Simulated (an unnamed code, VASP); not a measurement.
# NaB3 in two plane-wave programs

Aim: how closely do two programs agree when they are given the same cell, functional and k mesh? The cell is generated by rule, not measured, and may not be a known phase.

Calculated with the unnamed code; plane waves, with VASP 6.6.1 beside it; single point at PBEsol.

### Step 1. Set-up

The structure is hexagonal, space group P-6m2 (No. 187). Conventional cell: a = 3.427 Å, b = 3.427 Å, c = 4.961 Å, α = 90.00°, β = 90.00°, γ = 120.00°. Na has 6 B at 2.67 Å nearest. Nearest to B lie 4 B at 1.71 to 1.72 Å and 2 Na at 2.67 Å. Farther neighbours are not listed.

Coordinates:

```xyz
4
Lattice="3.4270 0.0000 0.0000 -1.7135 2.9679 0.0000 0.0000 0.0000 4.9615" Properties=species:S:1:pos:R:3 pbc="T T T"
Na    0.0000    0.0000    2.4807
B     2.5686    0.4956    0.0000
B     0.8584    0.4956    0.0000
B     1.7135    1.9767    0.0000
```

### Step 2. VASP: single point, PBEsol

A single point gives forces, pressure and levels at one fixed geometry, so differences don't come from the geometry; what else differs is listed under the comparison.

Lines of VASP's logs that name or quote its potential files are left out.

Input file run.py:

```python
import numpy as np
from ase.calculators.vasp import Vasp
from ase.io import read
from ase.dft.bandgap import bandgap

atoms = read('NaB3.cif')

calc = Vasp(
    xc='pbesol',
    pp='PBE',
    prec='Accurate',
    encut=420,
    ediff=1e-06,
    nelm=100,
    ismear=0,
    sigma=0.01,
    lreal=False,
    algo='Normal',
    nbands=16,
    ispin=2,
    lorbit=11,
    lwave=False,
    lcharg=False,
    kpar=2,
    isif=2,
    pp_version='64',
    setups={'Na': '_pv', 'B': ''},
    kpts=(7, 7, 4),
    gamma=True,
    txt='vasp.out',
    magmom=[0.5, 0.0, 0.0, 0.0],
)
atoms.calc = calc

print("energy (eV):", round(atoms.get_potential_energy(), 6))
print("Fermi level (eV):", round(calc.get_fermi_level(), 4))
print("forces (eV/A):")
print(np.round(atoms.get_forces(), 4))
print("stress (GPa, Voigt, tension positive):", np.round(atoms.get_stress() * 160.21766, 3))
print("magnetic moment (muB):", round(atoms.get_magnetic_moment(), 3))
gap, p1, p2 = bandgap(calc, direct=False)
print("gap on the mesh (eV):", round(gap, 4))
```

Input file NaB3.cif:

```cif
data_NaB3
_cell_length_a 3.42703440
_cell_length_b 3.42703440
_cell_length_c 4.96148198
_cell_angle_alpha 90.00000000
_cell_angle_beta 90.00000000
_cell_angle_gamma 120.00000000
_space_group_name_H-M_alt 'P-6m2'
_space_group_name_Hall 'P -6 2'
_space_group_IT_number 187
loop_
_space_group_symop_operation_xyz
'x,y,z'
'-x+y,-x,-z'
'-y,x-y,z'
'x,y,-z'
'-x+y,-x,z'
'-y,x-y,-z'
'-y,-x,-z'
'x,x-y,z'
'-x+y,y,-z'
'-y,-x,z'
'x,x-y,-z'
'-x+y,y,z'
loop_
_atom_site_label
_atom_site_type_symbol
_atom_site_symmetry_multiplicity
_atom_site_Wyckoff_symbol
_atom_site_fract_x
_atom_site_fract_y
_atom_site_fract_z
_atom_site_occupancy
Na1 Na 1 b 0.0000000000 0.0000000000 0.5000000000 1
B1 B 3 j 0.8330165201 0.1669834799 0.0000000000 1
```

Potentials, in the order of the species: Na_pv and B (PBE family, release 64).

On the command line:

```
export ASE_VASP_COMMAND="mpirun -np 2 vasp_std"
python run.py
```

Numbers of over 12 decimals in the logs are rounded to 6 here.

The program printed:

```text
energy (eV): -20.382699
Fermi level (eV): 3.0034
forces (eV/A):
[[-0.      0.     -0.    ]
 [ 0.0264 -0.0152  0.    ]
 [-0.0264 -0.0152  0.    ]
 [ 0.      0.0305 -0.    ]]
stress (GPa, Voigt, tension positive): [0.664 0.664 2.172 0.    0.    0.   ]
magnetic moment (muB): 0.0
gap on the mesh (eV): 0.0
```

The INCAR that ASE wrote:

```
ENCUT = 420.000000
SIGMA = 0.010000
EDIFF = 1.00e-06
ALGO = Normal
GGA = PS
PREC = Accurate
ISIF = 2
ISMEAR = 0
ISPIN = 2
KPAR = 2
LORBIT = 11
NBANDS = 16
NELM = 100
MAGMOM = 1*0.5000 3*0.0000
LCHARG = .FALSE.
LWAVE = .FALSE.
LREAL = .FALSE.
```

ASE turned this into the KPOINTS:

```
KPOINTS created by Atomic Simulation Environment
0
Gamma
7 7 4
0 0 0
```

Parts of OUTCAR (step 2):

```text
ion  position               nearest neighbor table
   1  0.000  0.000  0.500-
   2  0.833  0.167  0.000-   4 1.71   3 1.71   4 1.72   3 1.72
   3  0.334  0.167  0.000-   2 1.71   4 1.71   2 1.72   4 1.72
   4  0.833  0.666  0.000-   2 1.71   3 1.71   2 1.72   3 1.72

  LATTYP: Found a hexagonal cell.
 ALAT       =     3.4270344000
 C/A-ratio  =     1.4477479362

 Subroutine GETGRP returns: Found 12 space group operations
 (whereof 12 operations were pure point group operations)

The static configuration has the point symmetry D_3h.

 Found     24 irreducible k-points:

   k-points           NKPTS =     24   k-points in BZ     NKDIM =     24   number of bands    NBANDS=     16

   dimension x,y,z NGX =    24 NGY =   24 NGZ =   36
   dimension x,y,z NGXF=    48 NGYF=   48 NGZF=   72

   ENCUT  =  420.0 eV  30.87 Ry    5.56 a.u.   5.73  5.73  8.29*2*pi/ulx,y,z

   NELECT =      16.0000    total number of electrons

 k-points in reciprocal lattice and weights: KPOINTS created by Atomic Simulation Env
   0.00000000  0.00000000  0.00000000       0.005
   0.14285714  0.00000000  0.00000000       0.031
   0.28571429  0.00000000  0.00000000       0.031
   0.42857143  0.00000000  0.00000000       0.031
   0.14285714  0.14285714  0.00000000       0.031
   0.28571429  0.14285714  0.00000000       0.061
   0.42857143  0.14285714  0.00000000       0.031
   0.28571429  0.28571429  0.00000000       0.031
   0.00000000  0.00000000  0.25000000       0.010
[...]
0.42857143  0.14285714  0.50000000       0.031
   0.28571429  0.28571429  0.50000000       0.031

 average (electrostatic) potential at core
       1 -47.3786       2 -29.0983       3 -29.0983       4 -29.0983

 E-fermi :   3.0034

 spin component 1
 k-point     1 :       0.0000    0.0000    0.0000
  band No.  band energies     occupation
    ...
      5      -3.2310      1.00000
      6      -1.7770      1.00000
      7       2.3070      1.00000
      8       2.3070      1.00000
      9       2.6851      1.00000
     10       7.5008      0.00000
     11       7.5008      0.00000
     12      10.2421      0.00000
     13      10.2421      0.00000
     14      12.5387      0.00000
    ...

 k-point     2 :       0.1429    0.0000    0.0000
  band No.  band energies     occupation
    ...
      4      -9.2279      1.00000
      5      -3.5300      1.00000
      6      -1.4766      1.00000
      7       1.3391      1.00000
      8       2.1475      1.00000
      9       3.0497      0.00000
     10       7.9957      0.00000
     11       8.3654      0.00000
     12       8.6597      0.00000
     13       9.9238      0.00000
    ...

 k-point     3 :       0.2857    0.0000    0.0000
  band No.  band energies     occupation
    ...
      4      -8.5318      1.00000
      5      -4.4372      1.00000
      6      -0.5937      1.00000
      7      -0.0320      1.00000
      8       1.8445      1.00000
      9       4.0381      0.00000
     10       5.9575      0.00000
     11       9.2371      0.00000
     12       9.3336      0.00000
     13       9.4459      0.00000
    ...

 k-point     4 :       0.4286    0.0000    0.0000
  band No.  band energies     occupation
    ...
      4      -7.5037      1.00000
      5      -5.7189      1.00000
      6      -0.7416      1.00000
      7       0.7151      1.00000
      8       1.6395      1.00000
      9       3.6027      0.00000
     10       5.5458      0.00000
     11       7.8585      0.00000
     12       8.9419      0.00000
     13      10.6010      0.00000
    ...

 k-point     5 :       0.1429    0.1429    0.0000
  band No.  band energies     occupation
    ...
      4      -8.7595      1.00000
      5      -4.0932      1.00000
      6      -0.8832      1.00000
      7      -0.0892      1.00000
      8       2.4296      1.00000
      9       3.7058      0.00000
     10       6.8814      0.00000
     11       8.1355      0.00000
     12       8.9847      0.00000
     13       9.8674      0.00000
    ...

 k-point     6 :       0.2857    0.1429    0.0000
  band No.  band energies     occupation
    ...
      4      -7.8770      1.00000
      5      -5.1015      1.00000
      6      -1.4341      1.00000
      7       0.2537      1.00000
      8       2.8502      1.00000
      9       4.6233      0.00000
     10       4.9542      0.00000
     11       7.9949      0.00000
     12       8.3712      0.00000
     13       9.4415      0.00000
    ...

  Total       -0.2090329     -0.2090329     -0.6841604      0.0000000     -0.0000000     -0.0000000
  in kB       -6.6366078     -6.6366078    -21.7214872      0.0000000     -0.0000000     -0.0000000
  external PRESSURE =     -11.6649009 kB  Pullay stress =       0.0000000 kB

  energy-cutoff  :      420.00
  volume of cell :       50.46
      direct lattice vectors                 reciprocal lattice vectors
     3.427034400  0.000000000  0.000000000     0.291797479  0.168469353  0.000000000
    -1.713517200  2.967898850  0.000000000     0.000000000  0.336938707  0.000000000
     0.000000000  0.000000000  4.961481980     0.000000000  0.000000000  0.201552682

 POSITION                                       TOTAL-FORCE (eV/Angst)
 -----------------------------------------------------------------------------------
      0.00000      0.00000      2.48074        -0.000000      0.000000     -0.000000
      2.56865      0.49559      0.00000         0.026407     -0.015246      0.000000
      0.85839      0.49559      0.00000        -0.026407     -0.015246      0.000000
      1.71352      1.97672      0.00000         0.000000      0.030492     -0.000000
 -----------------------------------------------------------------------------------
    total drift:                                0.000000     -0.000000      0.000000

  FREE ENERGIE OF THE ION-ELECTRON SYSTEM (eV)
  ---------------------------------------------------
  free  energy   TOTEN  =       -20.3827554303 eV

  energy  without entropy=      -20.3826432150  energy(sigma->0) =      -20.38269932

 total charge
# of ion       s       p       d       tot
------------------------------------------
    1        0.073   5.994   0.000   6.067
    2        0.695   1.253   0.000   1.948
    3        0.695   1.253   0.000   1.948
    4        0.695   1.253   0.000   1.948
--------------------------------------------------
tot          2.157   9.754   0.000  11.911

 magnetization (x)
# of ion       s       p       d       tot
------------------------------------------
    1       -0.000  -0.000   0.000  -0.000
    2        0.000   0.000   0.000   0.000
    3        0.000   0.000   0.000   0.000
    4        0.000   0.000   0.000   0.000
--------------------------------------------------
tot          0.000   0.000   0.000   0.000

[... 6 further parts left out ...]
```

### Step 3. The unnamed code: single point, PBEsol

The unnamed code runs on its default PAW (the set named soft_2) files.

The same cell, functional, mesh and smearing now go to the unnamed code, which takes its cutoff from its data sets.

Input file input.yaml:

```yaml
crystal:
  lattice:
    - [3.4270344, 0.0, 0.0]
    - [-1.7135172, 2.96789885, 0.0]
    - [0.0, 0.0, 4.96148198]
  atoms:
    - { symbol: Na, position: [0.0, 0.0, 0.5], spin: 0.5 }
    - { symbol: B, position: [0.8330165201, 0.1669834799, 0.0] }
    - { symbol: B, position: [0.3339669598, 0.1669834799, 0.0] }
    - { symbol: B, position: [0.8330165201, 0.6660330402, 0.0] }
hamiltonian:
  xc: pbesol
  pseudopotentials: { kind: paw }
magnetization:
  spin_polarized: true
kpoints:
  mp_grid: { grid: [7, 7, 4] }
scf:
  occupations: { method: gaussian, width: 0.01 }
  n_extra_bands: 7
output:
  forces: true
  stress: true
  eigenvalues: true
  write_density: true
  write_potential: true
  elf: true
  volumetric_format: npy
```

On the command line:

```
dft run input.yaml --threads 2 --pin off --max-ram 4608MiB --backend cpu --events-out ev --progress --plain --runs-dir out
```

The program printed:

```text
scf.n_extra_bands = 7 over 9 filled bands (N_el = 18.0): the run solves 16 bands
Engine: dft, x86_64-unknown-linux-gnu
Pseudopotentials: kind: paw
Pseudopotential: Na, paw, valence charge 9, recommended cutoff 420 eV (normal), Na.paw
Pseudopotential: B, paw, valence charge 3, recommended cutoff 420 eV (normal), B.paw
Functional definition: PBEsol
  exchange = pbesol_x
  correlation = pbesol_c
Crystal: 4 atoms, lattice volume = 50.464 Å³
Basis set: ecut = 420 eV, 977 PW (Γ), exchange–correlation on 48×48×72 points (8 copies of the dense FFT grid, shifted against one another)
Bands: 16, of which v1, the nominal top of the filled ones, is band 9 counted from 1 (8 counted from 0)
Symmetry: 12 space group operations
Space group: P-6m2 (ITA 187), of the structure as read, at distance tolerance 3.7e-5 Å
Magnetic group: BNS 187.209 (UNI 1439), of the structure as read, at distance tolerance 3.7e-5 Å
k-points: 24 of 196 (time reversal used)
Non-local potential: Na, projectors of the file, l = 0: 3, l = 1: 2, l = 2: 1
Non-local potential: B, projectors of the file, l = 0: 2, l = 1: 2, l = 2: 1
PAW form: soft (Blöchl's): semilocal exchange-correlation on the pseudo side does not see the compensation charge
PAW frozen core: Na, regenerated for the run's functional, and the local potential with it (the file was generated under x = pbe(κ = 0.804, μ = 0.219515), c = pbe(β = 0.066725))
PAW frozen core: B, regenerated for the run's functional, and the local potential with it (the file was generated under x = pbe(κ = 0.804, μ = 0.219515), c = pbe(β = 0.066725))
PAW one-centre angular grid: Na, 110 points (default); XC on 64 Gauss nodes
PAW one-centre angular grid: B, 110 points (default); XC on 64 Gauss nodes
Initial density: superposition of atomic densities (chi_scale 0.1, normalization cell, long waves kept (reshape's long-wave potential 0.02 eV rms))
Starting moments: Σ|m| = 0.5 μB on 1 of 4 sites
Initial wavefunctions: pseudopotential atomic-orbital guess
Functional: x = pbesol(κ = 0.804, μ = 0.123457), c = pbesol(β = 0.046)
SCF iter   1: F=—  HF=-1933.713113 eV  |F-HF|=—  |Δ(HF+E_count)|=         —  Δρ=4.50e-2 (↑4.50e-2 ↓4.29e-2)  dr2=4.70e0  dr2_m=4.34e-1  M=0.000 μB ∫|m|=0.029 μB  β_m=0.30  ethr=3.10e-3  ⟨swp⟩=6.3  Hψ=4169  notcnv=0
preconditioner: auto → none  [insulator: Δε(μ)=0.079 eV  Ē_g=12.500 eV  σ=0.010 eV  W_gap=1.00  n_scr=8 (ndim 8)  ℏωp=16.5 eV  f_vac=0.000  D(μ)=0.00/eV (n_scr^D=0)  ε∞_Penn≈2.7]
SCF iter   2: F=—  HF=-1932.097223 eV  |F-HF|=—  |Δ(HF+E_count)|=    1.62e0  Δρ=2.78e-2 (↑2.76e-2 ↓2.78e-2)  dr2=1.10e0  dr2_m=2.20e-1  M=0.000 μB ∫|m|=0.022 μB  β_m=0.30  ethr=3.10e-3  ⟨swp⟩=2.7  Hψ=1638  notcnv=0  defer=86
SCF iter   3: F=—  HF=-1931.777473 eV  |F-HF|=—  |Δ(HF+E_count)|=   3.20e-1  Δρ=1.79e-2 (↑1.53e-2 ↓1.79e-2)  dr2=1.93e-1  dr2_m=1.11e-1  M=0.033 μB ∫|m|=0.041 μB  β_m=0.30  ethr=3.10e-3  ⟨swp⟩=3.1  Hψ=1510  notcnv=0  defer=86
SCF iter   4: F=—  HF=-1931.761220 eV  |F-HF|=—  |Δ(HF+E_count)|=   1.63e-2  Δρ=1.29e-2 (↑1.29e-2 ↓1.22e-2)  dr2=1.15e-1  dr2_m=5.65e-2  M=0.028 μB ∫|m|=0.035 μB  β_m=0.30  ethr=1.07e-3  ⟨swp⟩=2.6  Hψ=1531  notcnv=0  defer=86
SCF iter   5: F=—  HF=-1931.742473 eV  |F-HF|=—  |Δ(HF+E_count)|=   1.87e-2  Δρ=8.40e-3 (↑8.40e-3 ↓7.43e-3)  dr2=4.77e-3  dr2_m=2.87e-2  M=0.010 μB ∫|m|=0.015 μB  β_m=0.30  ethr=6.37e-4  ⟨swp⟩=2.5  Hψ=1105  notcnv=0  defer=86
SCF iter   6: F=—  HF=-1931.744359 eV  |F-HF|=—  |Δ(HF+E_count)|=   1.89e-3  Δρ=5.82e-3 (↑5.82e-3 ↓5.45e-3)  dr2=1.05e-3  dr2_m=1.45e-2  M=0.009 μB ∫|m|=0.013 μB  β_m=0.30  ethr=2.65e-5  ⟨swp⟩=2.7  Hψ=1219  notcnv=0  defer=85
Mixer restart at iter 6: flushing history
spin-set hold released at iteration 6 (site moments contracting): the magnetisation degrees of freedom join the quasi-Newton model from the next iteration; the mixer history was flushed
SCF iter   7: F=—  HF=-1931.745958 eV  |F-HF|=—  |Δ(HF+E_count)|=   1.60e-3  Δρ=4.10e-3 (↑4.10e-3 ↓3.94e-3)  dr2=4.72e-4  dr2_m=7.40e-3  M=0.008 μB ∫|m|=0.011 μB  β_m=0.65  ethr=5.83e-6  ⟨swp⟩=2.2  Hψ=920  notcnv=0  defer=85
SCF iter   8: F=—  HF=-1931.747695 eV  |F-HF|=—  |Δ(HF+E_count)|=   1.74e-3  Δρ=8.70e-5 (↑8.70e-5 ↓7.19e-5)  dr2=9.08e-6  dr2_m=1.23e-6  M=0.005 μB ∫|m|=0.005 μB  β_m=0.61  ethr=2.62e-6  ⟨swp⟩=2.0  Hψ=1364  notcnv=0  defer=85
SCF iter   9: F=—  HF=-1931.747694 eV  |F-HF|=—  |Δ(HF+E_count)|=   2.74e-7  Δρ=3.34e-5 (↑3.21e-5 ↓3.34e-5)  dr2=3.56e-7  dr2_m=4.30e-7  M=0.004 μB ∫|m|=0.004 μB  β_m=0.67  ethr=5.04e-8  ⟨swp⟩=2.0  Hψ=1125  notcnv=0  defer=85
SCF iter  10: F=—  HF=-1931.747695 eV  |F-HF|=—  |Δ(HF+E_count)|=   6.42e-7  Δρ=2.11e-5 (↑1.82e-5 ↓2.11e-5)  dr2=2.58e-8  dr2_m=1.74e-7  M=0.004 μB ∫|m|=0.004 μB  β_m=0.84  ethr=5.56e-10  ⟨swp⟩=15.1  Hψ=5763  notcnv=0
SCF iter  11: F=—  HF=-1931.747695 eV  |F-HF|=—  |Δ(HF+E_count)|=   4.15e-7  Δρ=1.35e-5 (↑1.35e-5 ↓1.31e-5)  dr2=2.12e-9  dr2_m=8.10e-8  M=0.003 μB ∫|m|=0.003 μB  β_m=0.92  ethr=1.43e-10  ⟨swp⟩=9.1  Hψ=4118  notcnv=0
SCF iter  12: F=—  HF=-1931.747696 eV  |F-HF|=—  |Δ(HF+E_count)|=   2.96e-7  Δρ=8.85e-6 (↑8.05e-6 ↓8.85e-6)  dr2=1.00e-8  dr2_m=3.00e-8  M=0.002 μB ∫|m|=0.002 μB  β_m=0.96  ethr=1.18e-11  ⟨swp⟩=8.7  Hψ=3629  notcnv=0
SCF iter  13: F=—  HF=-1931.747696 eV  |F-HF|=—  |Δ(HF+E_count)|=   1.70e-7  Δρ=1.62e-6 (↑1.62e-6 ↓1.44e-6)  dr2=1.02e-9  dr2_m=8.37e-10  M=0.000 μB ∫|m|=0.000 μB  β_m=0.91  ethr=1.18e-11  ⟨swp⟩=9.3  Hψ=4077  notcnv=0
SCF iter  14: F=-1931.747696 eV  HF=-1931.747696 eV  |F-HF|=3.84e-11  |Δ(HF+E_count)|=   4.38e-9  Δρ=2.13e-7 (↑2.13e-7 ↓2.07e-7)  dr2=2.11e-11  dr2_m=1.68e-11  M=0.000 μB ∫|m|=0.000 μB  ethr=5.66e-12  ⟨swp⟩=7.6  Hψ=3155  notcnv=0
SCF 1 converged in 14 iterations: F = -1931.747696 eV  dr2 = 2.11e-11
  greatest PAW one-centre occupation: 0.999 electrons in one spin orbital (limit 2), on the Na atom at site 0 (counted from 0), in its partial waves of l = 0
WARN: the starting moments were not kept: the SCF closed with an absolute magnetisation of 2.8e-5 μB, where they sum to 0.5 μB in size (1 site). That is at most 0.1 of that sum. Measured as dr2_m measures the in/out step, that magnetisation stands 1.2e-10 eV from none, at or under the dr2_threshold of 1.0e-7 eV: it is no larger than a step whose dr2_m would equal this threshold. The system may hold no moment; this SC [...]
SCF converged after 14 iterations
Magnetization: 0.0000 μB (9.0000 up, 9.0000 down)
Absolute magnetization: 0.0000 μB (∫|ρ↑−ρ↓|, with the PAW one-centre terms)
Spin contamination: 0.0000 ħ² per cell (⟨S²⟩ above its minimum at these occupations)
Per-site moments (μB) at R_I (Å): [(-2.158672948839998e-7, 1.101963), (4.4423244434208945e-6, 0.705482), (4.4423244434035575e-6, 0.705482), (4.442324443383547e-6, 0.705482)]
Free energy (F): -1931.747696 eV
Harris-Foulkes:  -1931.747696 eV  (|F-HF|=3.84e-11)
Internal energy: -1931.747584 eV  (E = F + TS)
E sigma→0 (E₀):  -1931.747640 eV
Entropy (-TS):   -0.000112 eV (-0.028 meV/atom)
Fermi energy:    5.390907 eV
--- Per-component energies (eV) ---
  E_band       = -209.648438
  E_kinetic    = 264.459452
  E_local      = -1425.558998  (includes V_loc(G=0)·N_el)
  E_nonlocal   = 151.204624
  E_hartree    = 504.408015
  E_xc         = -132.615739
  E_vxc        = -161.669917  (∫ρ·V_xc dr)
  E_paw        = -479.770162  (= ΣΔE_a)
  E_vpaw       = -46.899665  (= ΣTr[D̂ρ^β])
  E_aug_tail   = -0.000023  (compensation charges beyond the density's cutoff)
  E_ewald      = -813.973579
  E_core_change = 0.098827  (= ΣΔE_core)
  E_smearing   = -0.000112  (= −TS)
  E_closure    = -0.000000  (closes the sum)
  Σ components = -1931.747696   (vs F -1931.747696, Δ=0.00e0)
--- Forces (eV/Å), atoms counted from 1 ---
  atom   1  Na    -0.00000000     0.00000000     0.00000000
  atom   2  B      0.02782080    -0.01606235     0.00000000
  atom   3  B     -0.02782080    -0.01606235     0.00000000
  atom   4  B      0.00000000     0.03212470     0.00000000
  max |Σ_I F_I| component: 3.47e-18 eV/Å
--- Stress (GPa, compression-positive) ---
       -0.819676       0.000000       0.000000
       -0.000000      -0.819676       0.000000
        0.000000       0.000000      -2.100985
  P = ⅓ Tr σ = -1.2468 GPa (-12.468 kbar)
--- Band table (eV; the first three rows and the last of 48) ---
  k-point 0 ↑: bands = [... 5 lower, -0.8444, 0.6307, 4.6927, 4.6927, 5.0912, 9.8889, 9.8889, 12.6490, ... 3 higher]
  k-point 1 ↑: bands = [... 5 lower, -0.8354, 0.0857, 4.6992, 4.6992, 6.3274, 9.9097, 9.9097, 12.5749, ... 3 higher]
  k-point 2 ↑: bands = [... 5 lower, -0.8263, -0.3457, 4.7058, 4.7058, 7.9876, 9.9316, 9.9316, 11.4886, ... 3 higher]
  k-point 23 ↓: bands = [... 5 lower, -3.4057, -0.2945, 3.2654, 5.0637, 7.0509, 7.4605, 9.4001, 12.0791, ... 3 higher]
```

It took 2.2 s on 2 threads of Intel Xeon 6975P-C (Granite Rapids), shared host; peak memory 0.37 GiB.

The run ends at a pressure of -1.25 GPa, with forces up to 0.032 eV/Å.

### Step 4. Comparison

Known differences besides the PAW data sets themselves: the data sets hold 18 valence electrons in the unnamed code (default PAW (the set named soft_2) files) and 16 in VASP; the unnamed code makes its cores anew for this functional, VASP keeps those of its PBE data sets; VASP leaves aspherical gradient terms in its spheres out (LASPH is not set), the unnamed code keeps them. Total energies have different zeros and are not compared.

The two programs side by side:

```tsv
quantity	unnamed code	VASP	difference
pressure (GPa)	-1.25	-1.17	-0.08
```

The unnamed code's pressure holds a Pulay correction of 0.15 GPa; VASP's holds none.

### Step 5. What came out

| Property | Result |
| --- | --- |
| difference in pressure (single point, PBEsol) | -0.080 GPa |

In words: The difference in pressure is -0.080 GPa (single point, PBEsol), within the 1 GPa picked in this series as the mark of a large difference. How closely two codes agree says nothing of how well the functional describes the real material.

[Lines on the potential files, build, host, timing and source positions are cut from VASP's logs without a mark.]

[Logs are printed without paths, hosts, clocks, repeated set-up lines and the standing remarks that a program may print on its own settings, such as how far it seeks lower states.]

[Hosts, paths, dates, database ids (printed as entryN), source tags and the programs' standing remarks are cut or masked in the printed files.]
